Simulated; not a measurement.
Caution, from a PySCF single point (B3LYP-D3(BJ)/def2-TZVPD) at this geometry: the highest occupied level lies above zero, so the state may not be bound. Caution, from a PySCF single point (B3LYP-D3(BJ)/def2-TZVPD) at this geometry: the restricted solution is unstable towards spin-unrestricted or complex orbitals, so a lower solution exists and this singlet may not be the ground state. This singlet lies 0.25 eV below the relaxed triplet at the level frozen-core CCSD(T)/aug-cc-pVTZ // B3LYP-D3(BJ)/def2-TZVPD (unnamed code); other levels give the other order.

A geometry relaxed with B3LYP-D3(BJ)/def2-TZVPD (unnamed code), charge -1, multiplicity 1:

```xyz
6

C     -0.4298    -0.0835    -0.0726
B      1.1095    -0.4378    -0.3221
H     -0.6421    -0.1229     1.0155
H     -0.6185     0.9662    -0.3775
H      1.7509     0.3876     0.3312
H     -1.1700    -0.7096    -0.5744
```

Q: Write the SMILES of this molecule.

A: `[BH-]C`
